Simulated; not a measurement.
# FeGePb: relaxing a made-up structure

This structure for FeGePb is made up. Its elements were placed in a known structure type with a cell scaled to their sizes. What cell does the guess relax to, and how far off was it?

Method: DFT, PBE, plane-wave PAW, files of the set soft_1, scalar-relativistic, ferromagnetic start, cell and ions relaxed at zero pressure; PAW set soft_1.

## Step 1: Set-up

It takes space group C2/m (No. 12, monoclinic). Conventional cell: a = 11.036 Å, b = 3.780 Å, c = 6.899 Å, α = 90.00°, β = 119.02°, γ = 90.00°. Pb has 2 Ge at 2.73 Å and 5 Fe at 2.92 to 3.17 Å nearest. Ge has 1 Ge at 2.72 Å and 2 Pb at 2.73 Å and 3 Fe at 2.86 to 2.94 Å nearest. Nearest to Fe lie 3 Ge at 2.86 to 2.94 Å and 5 Pb at 2.92 to 3.17 Å. Farther neighbours are not listed.

## Step 2: Relaxing cell and atoms

The guess takes its coordinates from another compound and its volume from a rule, so the cell and any free coordinates are relaxed together.

The input, input.yaml:

```yaml
crystal:
  lattice:
    - [5.518, -1.89, 0.0]
    - [5.518, 1.89, 0.0]
    - [-3.34680763, 0.0, 6.032833471]
  atoms:
    - { symbol: Pb, position: [0.5282, 0.5282, 0.2911] }
    - { symbol: Pb, position: [0.4718, 0.4718, 0.7089] }
    - { symbol: Ge, position: [0.8728, 0.8728, 0.9859] }
    - { symbol: Ge, position: [0.1272, 0.1272, 0.0141] }
    - { symbol: Fe, position: [0.8176, 0.8176, 0.3498], spin: 3.0 }
    - { symbol: Fe, position: [0.1824, 0.1824, 0.6502], spin: 3.0 }
magnetization:
  spin_polarized: true
kpoints:
  mp_grid: { grid: [8, 8, 5] }
scf:
  occupations: { method: fermi_dirac, width: 0.05 }
hamiltonian:
  xc: pbe
  pseudopotentials: { kind: paw, paw: { folder: soft_1 } }
relax:
  f_tol: 0.015
  max_steps: 70
  cell: {}
output:
  forces: true
  stress: true
```

The run is started by

```
> dft run input.yaml --threads 4 --pin off --max-ram 10240MiB --backend cpu --events-out ev --progress --plain --runs-dir out
```

Numbers of over 12 decimals in the logs are rounded to 6 here.

What it wrote:

```text
Engine: dft, aarch64-unknown-linux-gnu
Pseudopotentials: kind: paw
Pseudopotential: Pb, paw, valence charge 14, recommended cutoff 420 eV (normal), soft_1/Pb.paw
Pseudopotential: Ge, paw, valence charge 14, recommended cutoff 420 eV (normal), soft_1/Ge.paw
Pseudopotential: Fe, paw, valence charge 16, recommended cutoff 420 eV (normal), soft_1/Fe.paw
Functional definition: PBE
  parameter kappa = 0.804
  parameter beta = 0.066725
  exchange = pbe_x(kappa = kappa, mu = beta*pi^2/3)
  correlation = pbe_c(beta = beta)
Crystal: 6 atoms, lattice volume = 125.833 Å³
Basis set: ecut = 420 eV, 2469 PW (Γ), exchange–correlation on 80×80×96 points (8 copies of the dense FFT grid, shifted against one another)
Bands: 57, of which v1, the nominal top of the filled ones, is band 44 counted from 1 (43 counted from 0)
Symmetry: 4 space group operations
Space group: C2/m (ITA 12), of the structure as read, at distance tolerance 5.0e-5 Å
Magnetic group: BNS 12.58 (UNI 65), of the structure as read, at distance tolerance 5.0e-5 Å
k-points: 93 of 320
Non-local potential: Pb, projectors of the file, l = 0: 2, l = 1: 2, l = 2: 2, l = 3: 1
Non-local potential: Ge, projectors of the file, l = 0: 2, l = 1: 2, l = 2: 3, l = 3: 1
Non-local potential: Fe, projectors of the file, l = 0: 3, l = 1: 2, l = 2: 3, l = 3: 1
PAW form: soft (Blöchl's): semilocal exchange-correlation on the pseudo side does not see the compensation charge
PAW one-centre angular grid: Pb, 590 points (default); XC on 64 Gauss nodes
PAW one-centre angular grid: Ge, 590 points (default); XC on 64 Gauss nodes
PAW one-centre angular grid: Fe, 590 points (default); XC on 64 Gauss nodes
Initial density: superposition of atomic densities (chi_scale 0.1, normalization cell)
Starting moments: Σ|m| = 6 μB on 2 of 6 sites
Initial wavefunctions: pseudopotential atomic-orbital guess
Functional: x = pbe(κ = 0.804, μ = 0.219515), c = pbe(β = 0.066725)
iter 1 solved again at ethr=7.75e-4 eV; its pass at ethr=3.10e-3 eV (dr2=6.82e-1 eV) is discarded
SCF iter   1: F=—  HF=-41362.929846 eV  |F-HF|=—  |Δ(HF+E_count)|=         —  Δρ=2.01e-2 (↑2.01e-2 ↓1.36e-2)  dr2=6.88e-1  dr2_m=2.15e-1  M=5.867 μB ∫|m|=6.430 μB  β_m=0.30  ethr=7.75e-4  ⟨swp⟩=1.9  Hψ=53230  notcnv=0
Mixer restart at iter 1: flushing history
preconditioner: auto → Kerker (q_TF=auto, 2.570 Å⁻¹)  [metal: Δε(μ)=0.002 eV  Ē_g=16.060 eV  σ=0.050 eV  W_gap=0.01  n_scr=40 (ndim 8)  ℏωp=28.1 eV  f_vac=0.000  D(μ)=7.64/eV (n_scr^D=72)]
spin=Collinear: Kerker preconditioning applied to the charge; magnetization (m = ρ↑ − ρ↓) channel mixes plain (no charge-response kernel on spin).
SCF iter   2: F=—  HF=-41363.489387 eV  |F-HF|=—  |Δ(HF+E_count)|=   5.60e-1  Δρ=1.35e-2 (↑1.35e-2 ↓1.01e-2)  dr2=4.44e-1  dr2_m=8.90e-2  M=5.785 μB ∫|m|=6.424 μB  β_m=0.60  ethr=7.75e-4  ⟨swp⟩=2.1  Hψ=13490  notcnv=0
SCF iter   3: F=—  HF=-41364.202623 eV  |F-HF|=—  |Δ(HF+E_count)|=   7.13e-1  Δρ=6.94e-3 (↑3.09e-3 ↓6.94e-3)  dr2=2.16e-1  dr2_m=7.43e-3  M=5.493 μB ∫|m|=6.352 μB  β_m=0.80  ethr=5.05e-4  ⟨swp⟩=3.7  Hψ=22309  notcnv=0  defer=571
SCF iter   4: F=—  HF=-41364.230055 eV  |F-HF|=—  |Δ(HF+E_count)|=         —  Δρ=5.42e-3 (↑5.42e-3 ↓3.60e-3)  dr2=4.06e-2  dr2_m=1.67e-2  M=5.357 μB ∫|m|=6.275 μB  β_m=0.80  ethr=2.45e-4  ⟨swp⟩=2.9  Hψ=14944  notcnv=0  defer=571
Mixer restart at iter 4: flushing history
SCF iter   5: F=—  HF=-41364.217191 eV  |F-HF|=—  |Δ(HF+E_count)|=   1.29e-2  Δρ=2.78e-3 (↑1.29e-3 ↓2.78e-3)  dr2=3.62e-2  dr2_m=8.46e-4  M=5.339 μB ∫|m|=6.262 μB  β_m=0.82  ethr=4.61e-5  ⟨swp⟩=2.0  Hψ=21949  notcnv=0  defer=572
SCF iter   6: F=—  HF=-41364.213490 eV  |F-HF|=—  |Δ(HF+E_count)|=   3.70e-3  Δρ=3.97e-3 (↑2.77e-3 ↓3.97e-3)  dr2=3.73e-2  dr2_m=7.06e-4  M=5.408 μB ∫|m|=6.322 μB  β_m=0.61  ethr=4.11e-5  ⟨swp⟩=2.0  Hψ=20475  notcnv=0  defer=572
SCF iter   7: F=—  HF=-41364.211332 eV  |F-HF|=—  |Δ(HF+E_count)|=   2.16e-3  Δρ=1.45e-3 (↑4.02e-4 ↓1.45e-3)  dr2=1.70e-3  dr2_m=7.76e-4  M=5.401 μB ∫|m|=6.314 μB  β_m=0.74  ethr=4.11e-5  ⟨swp⟩=2.0  Hψ=20503  notcnv=0  defer=572
SCF iter   8: F=—  HF=-41364.212710 eV  |F-HF|=—  |Δ(HF+E_count)|=   1.38e-3  Δρ=4.17e-4 (↑1.13e-4 ↓4.17e-4)  dr2=2.12e-4  dr2_m=4.31e-5  M=5.429 μB ∫|m|=6.333 μB  β_m=0.90  ethr=1.93e-6  ⟨swp⟩=2.0  Hψ=19831  notcnv=0  defer=568
SCF iter   9: F=—  HF=-41364.212822 eV  |F-HF|=—  |Δ(HF+E_count)|=   1.13e-4  Δρ=2.04e-4 (↑3.35e-5 ↓2.04e-4)  dr2=2.11e-5  dr2_m=1.11e-5  M=5.428 μB ∫|m|=6.332 μB  β_m=0.95  ethr=2.41e-7  ⟨swp⟩=2.0  Hψ=15368  notcnv=0  defer=568
SCF iter  10: F=—  HF=-41364.212886 eV  |F-HF|=—  |Δ(HF+E_count)|=   6.35e-5  Δρ=1.28e-4 (↑2.55e-5 ↓1.28e-4)  dr2=1.13e-5  dr2_m=4.51e-6  M=5.429 μB ∫|m|=6.332 μB  β_m=0.98  ethr=2.40e-8  ⟨swp⟩=2.0  Hψ=19065  notcnv=0  defer=568
SCF iter  11: F=—  HF=-41364.212912 eV  |F-HF|=—  |Δ(HF+E_count)|=   2.63e-5  Δρ=9.48e-5 (↑4.38e-5 ↓9.48e-5)  dr2=1.43e-5  dr2_m=1.81e-6  M=5.430 μB ∫|m|=6.331 μB  β_m=0.95  ethr=1.29e-8  ⟨swp⟩=2.0  Hψ=19081  notcnv=0  defer=568
SCF iter  12: F=—  HF=-41364.212920 eV  |F-HF|=—  |Δ(HF+E_count)|=   7.85e-6  Δρ=5.05e-5 (↑2.31e-5 ↓5.05e-5)  dr2=2.17e-6  dr2_m=7.65e-7  M=5.429 μB ∫|m|=6.330 μB  β_m=0.97  ethr=1.29e-8  ⟨swp⟩=2.0  Hψ=18976  notcnv=0  defer=568
SCF iter  13: F=—  HF=-41364.212923 eV  |F-HF|=—  |Δ(HF+E_count)|=   3.36e-6  Δρ=3.80e-5 (↑6.38e-6 ↓3.80e-5)  dr2=9.55e-7  dr2_m=3.93e-7  M=5.429 μB ∫|m|=6.330 μB  β_m=0.99  ethr=2.47e-9  ⟨swp⟩=2.0  Hψ=19064  notcnv=0  defer=568
SCF iter  14: F=—  HF=-41364.212925 eV  |F-HF|=—  |Δ(HF+E_count)|=   1.77e-6  Δρ=2.32e-5 (↑6.74e-6 ↓2.32e-5)  dr2=2.00e-7  dr2_m=2.12e-7  M=5.428 μB ∫|m|=6.329 μB  β_m=0.99  ethr=1.08e-9  ⟨swp⟩=2.0  Hψ=19076  notcnv=0  defer=568
SCF iter  15: F=—  HF=-41364.212926 eV  |F-HF|=—  |Δ(HF+E_count)|=   9.76e-7  Δρ=1.96e-5 (↑1.52e-5 ↓1.96e-5)  dr2=1.19e-6  dr2_m=2.22e-8  M=5.428 μB ∫|m|=6.330 μB  β_m=0.76  ethr=2.28e-10  ⟨swp⟩=2.0  Hψ=19085  notcnv=0  defer=568
SCF iter  16: F=—  HF=-41364.212926 eV  |F-HF|=—  |Δ(HF+E_count)|=   1.63e-7  Δρ=5.87e-6 (↑4.95e-6 ↓5.87e-6)  dr2=7.14e-8  dr2_m=1.27e-8  M=5.428 μB ∫|m|=6.330 μB  β_m=0.84  ethr=2.28e-10  ⟨swp⟩=2.0  Hψ=19071  notcnv=0  defer=568
SCF iter  17: F=-41364.212926 eV  HF=-41364.212926 eV  |F-HF|=4.48e-8  |Δ(HF+E_count)|=   2.89e-8  Δρ=5.69e-6 (↑9.30e-7 ↓5.69e-6)  dr2=5.57e-8  dr2_m=7.95e-9  M=5.428 μB ∫|m|=6.330 μB  ethr=8.11e-11  ⟨swp⟩=1.5  Hψ=30614  notcnv=0
SCF 1 converged in 17 iterations: F = -41364.212926 eV  dr2 = 5.57e-8
[...]
relax step   7: F+E_penalty+E_count = -41367.16183570 eV  Δ(F+E_penalty+E_count) = -1.705e-2 eV  max|allowed force component| = 5.034e-2 eV/Å  Δτ_max = 0.0335 Å  P = -0.111 GPa  Ω = 111.287 Å³  energy of the carried Pulay correction = +5.072e-3 eV  (10 SCF iters, dr2 threshold 6.00e-7 eV, accepted)
relax step   8: F+E_penalty+E_count = -41367.16277919 eV  Δ(F+E_penalty+E_count) = -9.435e-4 eV  max|allowed force component| = 3.497e-2 eV/Å  Δτ_max = 0.0107 Å  P = +0.038 GPa  Ω = 111.112 Å³  energy of the carried Pulay correction = +5.137e-3 eV  (10 SCF iters, dr2 threshold 3.00e-7 eV, accepted)
relax step   9: F+E_penalty+E_count = -41367.16314089 eV  Δ(F+E_penalty+E_count) = -3.617e-4 eV  max|allowed force component| = 7.556e-3 eV/Å  Δτ_max = 0.0051 Å  P = -0.014 GPa  Ω = 111.081 Å³  energy of the carried Pulay correction = +5.148e-3 eV  (10 SCF iters, dr2 threshold 7.64e-8 eV, accepted)
relax step  10: F+E_penalty+E_count = -41367.16213390 eV  Δ(F+E_penalty+E_count) = +1.007e-3 eV  max|allowed force component| = 8.871e-3 eV/Å  Δτ_max = 0.0000 Å  P = +0.034 GPa  Ω = 111.081 Å³  stress off target by 1.53e-1 GPa  SCF on the basis re-selected at this cell (its energy is not comparable with the rows above)  (14 SCF iters)
relax step  11: F+E_penalty+E_count = -41367.16231210 eV  Δ(F+E_penalty+E_count) = -1.782e-4 eV  max|allowed force component| = 5.377e-3 eV/Å  Δτ_max = 0.0051 Å  P = -0.011 GPa  Ω = 111.126 Å³  energy of the carried Pulay correction = -1.898e-5 eV  (9 SCF iters, dr2 threshold 5.83e-8 eV, accepted)
iter 1 solved again at ethr=6.74e-8 eV; its pass at ethr=3.10e-3 eV (dr2=5.93e-5 eV) is discarded
SCF iter   1: F=—  HF=-41367.162279 eV  |F-HF|=—  |Δ(HF+E_count)|=         —  Δρ=1.44e-5 (↑1.44e-5 ↓1.42e-5)  dr2=2.08e-8  dr2_m=4.73e-8  M=2.505 μB ∫|m|=3.473 μB  β_m=0.65  ethr=6.74e-8  ⟨swp⟩=4.0  Hψ=71763  notcnv=0
preconditioner: auto → Kerker (q_TF=auto, 2.453 Å⁻¹)  [metal: Δε(μ)=0.013 eV  Ē_g=17.022 eV  σ=0.050 eV  W_gap=0.07  n_scr=28 (ndim 8)  ℏωp=29.9 eV  f_vac=0.000  D(μ)=3.65/eV (n_scr^D=28)]
spin=Collinear: Kerker preconditioning applied to the charge; magnetization (m = ρ↑ − ρ↓) channel mixes plain (no charge-response kernel on spin).
SCF iter   2: F=—  HF=-41367.162331 eV  |F-HF|=—  |Δ(HF+E_count)|=   5.16e-5  Δρ=5.15e-6 (↑5.15e-6 ↓5.11e-6)  dr2=3.33e-9  dr2_m=6.17e-9  M=2.505 μB ∫|m|=3.473 μB  β_m=0.65  ethr=2.37e-11  ⟨swp⟩=2.9  Hψ=20044  notcnv=0
SCF iter   3: F=—  HF=-41367.162332 eV  |F-HF|=—  |Δ(HF+E_count)|=   9.39e-7  Δρ=4.69e-7 (↑1.91e-7 ↓4.69e-7)  dr2=4.31e-10  dr2_m=2.99e-11  M=2.505 μB ∫|m|=3.473 μB  β_m=0.77  ethr=3.79e-12  ⟨swp⟩=2.1  Hψ=13110  notcnv=0
SCF iter   4: F=—  HF=-41367.162332 eV  |F-HF|=—  |Δ(HF+E_count)|=   1.70e-9  Δρ=4.81e-7 (↑4.81e-7 ↓1.91e-7)  dr2=2.27e-10  dr2_m=4.16e-11  M=2.505 μB ∫|m|=3.473 μB  β_m=0.65  ethr=1.00e-12  ⟨swp⟩=2.0  Hψ=14127  notcnv=0
SCF iter   5: F=—  HF=-41367.162332 eV  |F-HF|=—  |Δ(HF+E_count)|=  5.82e-11  Δρ=9.99e-8 (↑6.92e-8 ↓9.99e-8)  dr2=1.92e-11  dr2_m=1.21e-12  M=2.505 μB ∫|m|=3.473 μB  β_m=0.82  ethr=1.00e-12  ⟨swp⟩=2.0  Hψ=12189  notcnv=0
SCF iter   6: F=—  HF=-41367.162332 eV  |F-HF|=—  |Δ(HF+E_count)|=  5.82e-11  Δρ=9.96e-8 (↑1.71e-8 ↓9.96e-8)  dr2=1.30e-11  dr2_m=2.68e-12  M=2.505 μB ∫|m|=3.473 μB  β_m=0.91  ethr=1.00e-12  ⟨swp⟩=1.0  Hψ=10602  notcnv=0
SCF iter   7: F=—  HF=-41367.162332 eV  |F-HF|=—  |Δ(HF+E_count)|=  3.64e-11  Δρ=6.69e-8 (↑6.69e-8 ↓6.41e-8)  dr2=1.85e-12  dr2_m=3.84e-12  M=2.505 μB ∫|m|=3.473 μB  β_m=0.96  ethr=1.00e-12  ⟨swp⟩=1.0  Hψ=10602  notcnv=0
SCF iter   8: F=-41367.162332 eV  HF=-41367.162332 eV  |F-HF|=0.00e0  |Δ(HF+E_count)|=  1.46e-11  Δρ=6.39e-8 (↑2.18e-8 ↓6.39e-8)  dr2=7.07e-12  dr2_m=1.12e-12  M=2.505 μB ∫|m|=3.473 μB  ethr=1.00e-12  ⟨swp⟩=2.1  Hψ=29134  notcnv=0
SCF 12 converged in 8 iterations: F = -41367.162332 eV  dr2 = 7.07e-12
relax step  12: F+E_penalty+E_count = -41367.16233203 eV  Δ(F+E_penalty+E_count) = -1.994e-5 eV  max|allowed force component| = 5.373e-3 eV/Å  Δτ_max = 0.0000 Å  P = -0.011 GPa  Ω = 111.126 Å³  stress off target by 4.28e-2 GPa  SCF on the basis re-selected at this cell (its energy is not comparable with the rows above)  (8 SCF iters)
basis re-selected at this cell: Δ(F+E_penalty+E_count) = -1.994e-5 eV, ΔP = -0.000 GPa vs the last step (what re-selecting the basis moved, of the pressure what is left beyond the Pulay correction that the steps carried, after the strain that the cell walked since its last selection, with what the two solves' SCF thresholds leave and, on support functions, any second-order correction that the steps lacked; it is no m [...]
an SCF from antiferromagnetic starting moments (0.00, 0.00, 0.00, 0.00, -3.00, 3.00 Bohr magnetons, atom by atom) was not made, so that it is not known whether that order lies lower: the deck asks for what bars it, or types moments that do (magnetization.spin_polarized, in the input reference, names some of the keys), or the run goes by scf.lower_state_search: light, the default, which as a rule tries one only behind [...]
SCF converged after 8 iterations
Magnetization: 2.5052 μB (45.2526 up, 42.7474 down)
Absolute magnetization: 3.4754 μB (∫|ρ↑−ρ↓|, with the PAW one-centre terms)
Spin contamination: 0.2038 ħ² per cell (⟨S²⟩ above its minimum at these occupations)
Per-site moments (μB) at R_I (Å): [(-0.035867, 1.144405), (-0.035867, 1.144405), (-0.052616, 1.013128), (-0.052616, 1.013128), (1.447903, 1.013128), (1.447903, 1.013128)]
Free energy (F): -41367.162332 eV
Harris-Foulkes:  -41367.162332 eV  (|F-HF|=0.00e0)
Internal energy: -41367.131246 eV  (E = F + TS)
E sigma→0 (E₀):  -41367.146789 eV
Entropy (-TS):   -0.031086 eV (-5.181 meV/atom)
Fermi energy:    13.646155 eV
--- Per-component energies (eV) ---
  E_band       = -713.043082
  E_kinetic    = 1440.478483
  E_local      = -11122.029953  (includes V_loc(G=0)·N_el)
  E_nonlocal   = 1631.407349
  E_hartree    = 4906.437957
  E_xc         = -774.656249
  E_vxc        = -689.061453  (∫ρ·V_xc dr)
  E_paw        = -27585.396302  (= ΣΔE_a)
  E_vpaw       = -1786.711557  (= ΣTr[D̂ρ^β])
  E_aug_tail   = -0.001992  (compensation charges beyond the density's cutoff)
  E_ewald      = -9863.370538
  E_smearing   = -0.031086  (= −TS)
  E_closure    = -0.000000  (closes the sum)
  Σ components = -41367.162332   (vs F -41367.162332, Δ=0.00e0)
--- Forces (eV/Å), atoms counted from 1 ---
  atom   1  Pb    -0.00043376    -0.00000000     0.00537261
  atom   2  Pb     0.00043376     0.00000000    -0.00537261
  atom   3  Ge    -0.00235521     0.00000000     0.00131680
  atom   4  Ge     0.00235521    -0.00000000    -0.00131680
  atom   5  Fe     0.00219949    -0.00000000    -0.00240248
  atom   6  Fe    -0.00219949     0.00000000     0.00240248
  max |Σ_I F_I| component: 4.34e-19 eV/Å
--- Stress (GPa, compression-positive) ---
        0.040334       0.000000      -0.013396
        0.000000      -0.032704      -0.000000
       -0.013396      -0.000000      -0.040663
  P = ⅓ Tr σ = -0.0110 GPa (-0.110 kbar)
--- Relaxed structure (10 steps of the walk, 10 accepted, 2 SCFs on fresh bases) ---
  F+E_penalty+E_count = -41367.16233203 eV   max|allowed force component| = 5.373e-3 eV/Å   (the final SCF, on the basis selected at the relaxed cell)
  cell:  # Å, volume = 111.1256 Å³
    - [4.786080, -1.789477, -0.445580]
    - [4.786080, 1.789477, -0.445580]
    - [-3.390033, 0.0, 6.803120]
  atoms:
    - { symbol: Pb, position: [0.583268, 0.583268, 0.359522] }
    - { symbol: Pb, position: [0.416732, 0.416732, 0.640478] }
    - { symbol: Ge, position: [0.833994, 0.833994, 0.949150] }
    - { symbol: Ge, position: [0.166006, 0.166006, 0.050850] }
    - { symbol: Fe, position: [0.838017, 0.838017, 0.287172] }
    - { symbol: Fe, position: [0.161983, 0.161983, 0.712828] }
```

Run time: 5.6 min. Hardware: 4 threads of Arm Neoverse V1, shared host; peak memory 1.2 GiB.

The steps of the relaxation:

| step | energy less that of the first step (eV) | largest force component (eV/Å) | pressure (GPa) | volume (Å³) |
| --- | --- | --- | --- | --- |
| 1 | 0.0000 | 1.6961 | 0.07 | 125.83 |
| 2 | -1.3457 | 0.9145 | -2.84 | 123.31 |
| 3 | -2.1398 | 0.5977 | 0.65 | 115.57 |
| 4 | -2.6079 | 0.5437 | -0.54 | 114.02 |
| 5 | -2.8937 | 0.4777 | 1.18 | 110.57 |
| 6 | -2.9319 | 0.2841 | 0.49 | 111.00 |
| 7 | -2.9489 | 0.0503 | -0.11 | 111.29 |
| 8 | -2.9499 | 0.0350 | 0.04 | 111.11 |
| 9 | -2.9502 | 0.0076 | -0.01 | 111.08 |
| 10* | -2.9492 | 0.0089 | 0.03 | 111.08 |
| 11 | -2.9494 | 0.0054 | -0.01 | 111.13 |
| 12* | -2.9494 | 0.0054 | -0.01 | 111.13 |

Relaxation steps marked * repeat the geometry before them on a plane-wave basis chosen anew for their cell, so energy and pressure can jump there.

Forces are held to the 4 operations that the run works with; a distortion that breaks them can't arise in this run.

| cell as run | before | after | change |
| --- | --- | --- | --- |
| a (Å) | 5.833 | 5.129 | -12.1 % |
| b (Å) | 5.833 | 5.129 | -12.1 % |
| c (Å) | 6.899 | 7.601 | +10.2 % |
| α (°) | 117.32 | 119.60 | +1.9 % |
| β (°) | 117.32 | 119.60 | +1.9 % |
| γ (°) | 37.81 | 40.84 | +8.0 % |
| volume (Å³/atom) | 20.97 | 18.52 | -11.7 % |

The atoms that moved most (Å, as changes of fractional coordinates times the final cell):

| atom | dx | dy | dz | length |
| --- | --- | --- | --- | --- |
| Fe6 | -0.408 | 0.000 | 0.444 | 0.603 |
| Fe5 | 0.408 | 0.000 | -0.444 | 0.603 |
| Pb2 | -0.295 | 0.000 | -0.416 | 0.510 |
| Pb1 | 0.295 | 0.000 | 0.416 | 0.510 |
| Ge4 | 0.247 | 0.000 | 0.215 | 0.328 |
| Ge3 | -0.247 | 0.000 | -0.215 | 0.328 |

Final coordinates:

```
Pb Ge Fe
1.0
     4.78608   -1.78948   -0.44558
     4.78608    1.78948   -0.44558
    -3.39003    0.00000    6.80312
Pb Ge Fe
2 2 2
Direct
  0.58327 0.58327 0.35952
  0.41673 0.41673 0.64048
  0.83399 0.83399 0.94915
  0.16601 0.16601 0.05085
  0.83802 0.83802 0.28717
  0.16198 0.16198 0.71283
```

Numbers from this step:

- free energy: -41367.1623 eV
- energy at zero smearing: -41367.1468 eV
- smearing term TS: 0.03109 eV
- Fermi energy: 13.65 eV
- magnetization: 2.505 μB
- absolute magnetization: 3.475 μB
- site moments: -0.03587, -0.03587, -0.05262, -0.05262, 1.448, 1.448 μB
- electrons: 88
- symmetry operations: 4
- pressure: -0.01101 GPa

Site moment by atom:

| atom | site moment (μB) |
| --- | --- |
| Pb1 | -0.04 |
| Pb2 | -0.04 |
| Ge3 | -0.05 |
| Ge4 | -0.05 |
| Fe5 | 1.45 |
| Fe6 | 1.45 |

Shortest distances by pair of elements, guess and relaxed (not always the same contact):

| pair | guess (Å) | relaxed (Å) |
| --- | --- | --- |
| Fe–Ge | 2.856 | 2.456 |
| Fe–Pb | 2.918 | 2.774 |
| Ge–Ge | 2.719 | 2.779 |
| Fe–Fe | 3.523 | 3.090 |
| Pb–Pb | 3.231 | 3.275 |

The relaxation ends with a largest force component of 0.0054 eV/Å and a pressure of -0.01 GPa.

## Step 3: What came out

```
space group, relaxed : C2/m
conventional cell    : a = 9.614, b = 3.579, c = 7.601 Å; α = 90.0°, β = 121.8°, γ = 90.0°
volume per atom      : 18.52 Å³ (guess 20.97)
total moment         : 2.51 μB in the cell of 6 atoms
```

In words: FeGePb relaxes to C2/m with a = 9.614, b = 3.579 and c = 7.601 Å. The guessed volume was 13 % too large. The space group C2/m was held in the relaxation, so the end point is a stationary structure within it and may be a saddle against distortions or other arrangements. The input starts from parallel moments, and no other start was typed. Mesh and cutoff weren't tested. A vector of the cell changed its length by 12 %, more than the volume shows. Spin-orbit coupling is left out, which can matter for elements this heavy. No dispersion term is used, so weakly bound directions may come out too long. Nothing here tests whether the compound is stable against decomposition.

[Logs are printed without paths, hosts, clocks, repeated set-up lines and the standing remarks that a program may print on its own settings, such as how far it seeks lower states.]

[Hosts, paths, dates, database ids (printed as entryN), source tags and the programs' standing remarks are cut or masked in the printed files.]
